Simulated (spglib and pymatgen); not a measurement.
Space group Pnma (No. 62); a = 9.2435 Å, b = 3.0257 Å, c = 10.7226 Å, α = 90.00°, β = 90.00°, γ = 90.00°

```
atom  site  symmetry       x       y       z
----  ----  --------  ------  ------  ------
Ca      4c       .m.  0.2566  0.2500  0.1563
Fe      4c       .m.  0.0802  0.7500  0.3957
Fe      4c       .m.  0.4322  0.2500  0.3898
O       4c       .m.  0.0823  0.7500  0.0733
O       4c       .m.  0.0255  0.2500  0.2832
O       4c       .m.  0.1199  0.2500  0.5245
O       4c       .m.  0.2052  0.2500  0.8358
```

All Fe atoms are moved by 0.15 Å along [001], the rest is kept.

Q: Which space group has the crystal after this change?

A: Orthorhombic, point group mm2 (order 4, from 8), Pearson symbol oP28. Geometry alone; nothing is said of energy. Sites in one of the equivalent settings:

Space group Pmn2₁ (No. 31); a = 3.0257 Å, b = 9.2435 Å, c = 10.7226 Å, α = β = γ = 90.00°

| atom | site | symmetry | x | y | z |
|---|---|---|---|---|---|
| Ca | 2a | m.. | 0.0000 | 0.0066 | 0.1563 |
| Ca | 2a | m.. | 0.0000 | 0.5066 | 0.3437 |
| Fe | 2a | m.. | 0.0000 | 0.1698 | 0.8817 |
| Fe | 2a | m.. | 0.5000 | 0.3302 | 0.0903 |
| Fe | 2a | m.. | 0.0000 | 0.6822 | 0.0962 |
| Fe | 2a | m.. | 0.0000 | 0.1822 | 0.3758 |
| O | 2a | m.. | 0.5000 | 0.3323 | 0.4267 |
| O | 2a | m.. | 0.0000 | 0.1677 | 0.5733 |
| O | 2a | m.. | 0.0000 | 0.7755 | 0.2832 |
| O | 2a | m.. | 0.0000 | 0.2755 | 0.2168 |
| O | 2a | m.. | 0.0000 | 0.3699 | 0.9755 |
| O | 2a | m.. | 0.5000 | 0.1301 | 0.0245 |
| O | 2a | m.. | 0.0000 | 0.4552 | 0.6642 |
| O | 2a | m.. | 0.5000 | 0.0448 | 0.3358 |

Coordinates from mp-20547 of the Materials Project (computed, not measured). By spglib and pymatgen, symprec 0.01 Å.
